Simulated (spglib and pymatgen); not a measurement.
Simulated powder pattern, Co Kα, λ = 1.79026 Å (kinematic, ideal powder, no thermal factors, no anomalous dispersion; the 14 strongest lines at most, above 1 %, up to 2θ = 90°):

```
2θ (°)  I/Imax (%)
------  ----------
29.31           71
34.51           93
36.10           30
41.92           30
45.89           14
51.97           26
55.38           50
60.79          100
68.89           10
71.81           12
72.78          7.3
76.58          5.5
84.02           16
86.78           18
```

### Question
Which structure gives this pattern?
A. ZnPS3, C2/m (No. 12), a = 6.0108 Å, b = 10.4102 Å, c = 7.4926 Å, α = γ = 90.00°, β = 105.37°
B. Na2ZnS2, Ibam (No. 72), a = 6.3811 Å, b = 11.1404 Å, c = 5.8479 Å, α = β = γ = 90.00°
C. Al2ZnTe4, I-4 (No. 82), a = b = 6.0327 Å, c = 11.9053 Å, α = β = γ = 90.00°
D. Al2ZnS4, Fd-3m, origin choice 1 (No. 227), a = b = c = 10.0086 Å, α = β = γ = 90.00°

### Answer
D, Al2ZnS4, Fd-3m, origin choice 1 (No. 227), a = b = c = 10.0086 Å, α = β = γ = 90.00°

Other candidates: Al2ZnTe4, DFT-relaxed, Materials Project mp-7908; ZnPS3, DFT-relaxed, Materials Project mp-3342; Na2ZnS2, DFT-relaxed, Materials Project mp-8257.

Structure: Materials Project mp-4842, relaxed with DFT. Analysis: spglib and pymatgen, 0.01 Å.
